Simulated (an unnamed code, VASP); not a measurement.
# Cross-check of TiTeSe (1T-TiSeTe monolayer) between VASP and the unnamed code, part 2 of 2

Aim: how closely do two programs agree when they are given the same cell, functional and k mesh? Of the first pair: The structure shown is the start of the unnamed-code relaxation below; VASP solves that cell, so the two are compared at the walk's first step.

VASP 6.6.1 and the unnamed code.

So far: Set-up; the unnamed code: relaxation, PBE with D3(BJ); VASP: single point, PBE with D3(BJ), start cell, pair 1.

## Step 3: VASP: single point, PBE with D3(BJ), start cell, pair 1 (continued)

Level of this step: PBE with D3(BJ), no spin polarisation; plane waves and PAW (Te, Ti_sv, Se) (VASP).

Numbers of over 12 decimals in the logs are rounded to 6 here.

Parts of OUTCAR (step 3):

```text
ion  position               nearest neighbor table
   1  0.667  0.333  0.454-   2 2.84   2 2.84   2 2.84
   2  0.000  0.000  0.504-   3 2.66   3 2.66   3 2.66   1 2.84   1 2.84   1 2.84
   3  0.333  0.667  0.546-   2 2.66   2 2.66   2 2.66

  LATTYP: Found a hexagonal cell.
 ALAT       =     3.6450000000
 C/A-ratio  =    10.4345706447

 Subroutine GETGRP returns: Found  6 space group operations
 (whereof  6 operations were pure point group operations)

The static configuration has the point symmetry C_3v.

 Found     19 irreducible k-points:

   k-points           NKPTS =     19   k-points in BZ     NKDIM =     19   number of bands    NBANDS=     18

   dimension x,y,z NGX =    24 NGY =   24 NGZ =  250
   dimension x,y,z NGXF=    48 NGYF=   48 NGZF=  500

   ENCUT  =  400.0 eV  29.40 Ry    5.42 a.u.   5.94  5.94 62.02*2*pi/ulx,y,z

   NELECT =      24.0000    total number of electrons

 k-points in reciprocal lattice and weights: Automatic mesh
   0.00000000  0.00000000  0.00000000       0.007
   0.08333333  0.00000000  0.00000000       0.042
   0.16666667  0.00000000  0.00000000       0.042
   0.25000000  0.00000000  0.00000000       0.042
   0.33333333  0.00000000  0.00000000       0.042
   0.41666667 -0.00000000  0.00000000       0.042
   0.50000000  0.00000000  0.00000000       0.021
   0.08333333  0.08333333  0.00000000       0.042
   0.16666667  0.08333333  0.00000000       0.083
[...]
0.33333333  0.25000000  0.00000000       0.083
   0.33333333  0.33333333  0.00000000       0.014

 dipolmoment           0.000000      0.000000      0.032291 electrons x Angstroem

 average (electrostatic) potential at core
       1 -97.3390       2 -84.9748       3 -61.1438

 E-fermi :  -3.1880

 k-point     1 :       0.0000    0.0000    0.0000
  band No.  band energies     occupation
    ...
      6     -14.9185      2.00000
      7      -7.4986      2.00000
      8      -4.9590      2.00000
      9      -4.7320      2.00000
     10      -4.7320      2.00000
     11      -2.6956      0.00011
     12      -2.6956      0.00011
     13      -2.6637      0.00006
     14      -2.1989      0.00000
     15      -2.1989      0.00000
    ...

 k-point     2 :       0.0833    0.0000    0.0000
  band No.  band energies     occupation
    ...
      7      -7.4111      2.00000
      8      -5.2594      2.00000
      9      -4.7273      2.00000
     10      -4.5443      2.00000
     11      -3.2200      1.30915
     12      -2.9372      0.01318
     13      -2.6998      0.00012
     14      -2.1098      0.00000
     15      -2.0165      0.00000
     16      -0.4883      0.00000
    ...

 k-point     3 :       0.1667    0.0000    0.0000
  band No.  band energies     occupation
    ...
      8      -5.7129      2.00000
      9      -4.7315      2.00000
     10      -4.5335      2.00000
     11      -4.2389      2.00000
     12      -3.2896      1.76836
     13      -2.7967      0.00080
     14      -2.0205      0.00000
     15      -1.8390      0.00000
     16      -1.0204      0.00000
     17      -0.3202      0.00000
    ...

 Edisp (eV)   -0.94331

  Total      -2.56170    -2.56170    -3.95856     0.00000     0.00000     0.00000
  in kB      -9.37867    -9.37867   -14.49272     0.00000     0.00000     0.00000
  external pressure =      -11.08 kB  Pullay stress =        0.00 kB

  energy-cutoff  :      400.00
  volume of cell :      437.62
      direct lattice vectors                 reciprocal lattice vectors
     3.645000000  0.000000000  0.000000000     0.274348422  0.158395115  0.000000000
    -1.822500000  3.156663000  0.000000000     0.000000000  0.316790231  0.000000000
     0.000000000  0.000000000 38.034010000     0.000000000  0.000000000  0.026292258

 POSITION                                       TOTAL-FORCE (eV/Angst)
 -----------------------------------------------------------------------------------
      1.82250      1.05222     17.25000         0.000000      0.000000      0.704249
      0.00000      0.00000     19.15707         0.000000      0.000000      0.856248
     -0.00000      2.10444     20.78401        -0.000000      0.000000     -1.560497
 -----------------------------------------------------------------------------------
    total drift:                                0.000000     -0.000001     -0.001121

  FREE ENERGIE OF THE ION-ELECTRON SYSTEM (eV)
  ---------------------------------------------------
  free  energy   TOTEN  =       -18.0128716783 eV

  energy  without entropy=      -18.0018078239  energy(sigma->0) =      -18.00733975

 vacuum level on the upper side and lower side of the slab         2.071         1.563

 total charge
# of ion       s       p       d       tot
------------------------------------------
    1        1.390   1.962   0.034   3.386
    2        2.159   6.111   1.791  10.061
    3        1.473   2.302   0.025   3.800
--------------------------------------------------
tot          5.022  10.375   1.850  17.247

[... 3 further parts left out ...]
```

This run has no spin polarisation, so a moment on Ti, if there is one, isn't seen.

## Step 4: Differences

Known differences besides the potentials themselves: the unnamed code cuts the interaction across the vacuum, VASP repeats the sheet with a dipole correction (LDIPOL); the data sets hold 44 valence electrons in the unnamed code (on its PAW soft_1 files) and 24 in VASP; the cutoff is 420 eV in the unnamed code and 400 eV in VASP. Total energies have different zeros and are not compared.

Forces (eV/Å; atoms numbered as in POSCAR):

```
atom       unnamed x, y, z          VASP x, y, z
 Te1   0.000, 0.000, 0.718   0.000, 0.000, 0.704
 Ti2   0.000, 0.000, 0.858   0.000, 0.000, 0.856
 Se3  0.000, 0.000, -1.576  0.000, 0.000, -1.560
```

The forces differ by 7.0 meV/Å r.m.s., which is 1.1 % of the r.m.s. force of 0.638 eV/Å (both taken over all components). Where the cell holds vacuum, a pressure given here is an average over it and none of the material.

## Step 5: unnamed code: relaxation, PBE with D3(BJ)

This run makes the geometry at which the two programs are then compared.

The structure compared here is the end of the unnamed-code relaxation.

This is the run of step 2 again, met here at its other cell.

## Step 6: VASP: single point, PBE with D3(BJ), relaxed cell, pair 2

The same cell, functional, mesh and smearing now go to VASP, with its own data sets.

The input, INCAR:

```
SYSTEM = TiTeSe
PREC = Accurate
ENCUT = 400
EDIFF = 1E-06
NELM = 120
ISMEAR = -1
SIGMA = 0.05
LREAL = .FALSE.
ALGO = Normal
GGA = PE
IVDW = 12
NBANDS = 18
LASPH = .TRUE.
LORBIT = 11
LWAVE = .FALSE.
LCHARG = .FALSE.
ISIF = 2
LDIPOL = .TRUE.
IDIPOL = 3
DIPOL = 0.5 0.5 0.501
LVHAR = .TRUE.
GGA_COMPAT = .FALSE.
NELMDL = -8
```

The input, POSCAR:

```
TiTeSe
1.0
    3.5864253492      0.0000000000      0.0000000000
   -1.7932126746      3.1059354612      0.0000000000
    0.0000000000      0.0000000000     38.0340096714
Te Ti Se
1 1 1
Direct
    0.6666666667      0.3333333333      0.4558751949
    0.0000000000      0.0000000000      0.5049427208
    0.3333333333      0.6666666667      0.5428647758
```

The input, KPOINTS:

```
Automatic mesh
0
Gamma
12 12 1
0 0 0
```

Potentials, in the order of the species: Te, Ti_sv and Se (PBE family, release 64).

On the command line:

```bash
> mpirun -np 1 vasp_std
```

Output:

```text
[... set-up lines as in an earlier step ...]
 entering main loop
       N       E                     dE             d eps       ncg     rms          rms(c)
DAV:   1     0.146009112085E+03    0.14601E+03   -0.91444E+03   852   0.778E+02
DAV:   2     0.151480521597E+01   -0.14449E+03   -0.13961E+03   978   0.208E+02
DAV:   3    -0.187928357511E+02   -0.20308E+02   -0.20232E+02  1250   0.727E+01
DAV:   4    -0.196441730429E+02   -0.85134E+00   -0.84883E+00   968   0.151E+01
[...]
DAV:  27    -0.172218431937E+02   -0.28376E-05   -0.74354E-08   582   0.107E-03    0.545E-04
DAV:  28    -0.172218448529E+02   -0.16592E-05   -0.28961E-08   516   0.627E-04    0.372E-04
DAV:  29    -0.172218458254E+02   -0.97253E-06   -0.20783E-08   510   0.665E-04
   1 F= -.18220335E+02 E0= -.18215444E+02  d E =-.978153E-02
```

Parts of OUTCAR (step 6):

```text
 Edisp (eV)   -0.99849

  Total      -0.04449    -0.04449    -0.02575     0.00000    -0.00000     0.00000
  in kB      -0.16824    -0.16824    -0.09737     0.00000    -0.00000     0.00000
  external pressure =       -0.14 kB  Pullay stress =        0.00 kB

 POSITION                                       TOTAL-FORCE (eV/Angst)
 -----------------------------------------------------------------------------------
      1.79321      1.03531     17.33876        -0.000000     -0.000000     -0.014280
      0.00000      0.00000     19.20500         0.000000     -0.000000     -0.010235
     -0.00000      2.07062     20.64732         0.000000      0.000000      0.024515
 -----------------------------------------------------------------------------------
    total drift:                               -0.000000     -0.000000      0.000088

  FREE ENERGIE OF THE ION-ELECTRON SYSTEM (eV)
  ---------------------------------------------------
  free  energy   TOTEN  =       -18.2203350353 eV

  energy  without entropy=      -18.2105535100  energy(sigma->0) =      -18.21544427

[... 1 part as in an earlier step ...]

[... 2 further parts left out ...]
[key lines of the parts left out:]
E-fermi :  -3.0130
```

## Step 7: Side by side

What differs besides the data sets and the points named for the pairs above, as far as they apply: the data sets hold 44 valence electrons in the unnamed code (on its PAW soft_1 files) and 24 in VASP. Total energies have different zeros and are not compared.

The largest component of a force difference here is 24 meV/Å. Where the cell holds vacuum, a pressure given here is an average over it and none of the material.

## Step 8: Results

| Quantity | Value |
| --- | --- |
| r.m.s. force difference (single point, PBE with D3(BJ), start cell, pair 1) | 1.1 % of the r.m.s. force |
| r.m.s. force difference (single point, PBE with D3(BJ), relaxed cell, pair 2) | 10.0 meV/Å |

In words: The r.m.s. force difference is 10.0 meV/Å (single point, PBE with D3(BJ), relaxed cell, pair 2), within the 12 meV/Å picked in this series as the mark of a large difference. The data sets hold unlike numbers of valence electrons (44 in the unnamed code and 24 in VASP), so part of the differences may come from the potentials. How closely two codes agree says nothing of how well the functional describes the real material.

[Lines on the potential files, build, host, timing and source positions are cut from VASP's logs without a mark.]

[Logs are printed without paths, hosts, clocks, repeated set-up lines and the standing remarks that a program may print on its own settings, such as how far it seeks lower states.]

[Hosts, paths, dates, database ids (printed as entryN), source tags and the programs' standing remarks are cut or masked in the printed files.]

[VASP runs that did not converge can be left out without a line of their own.]
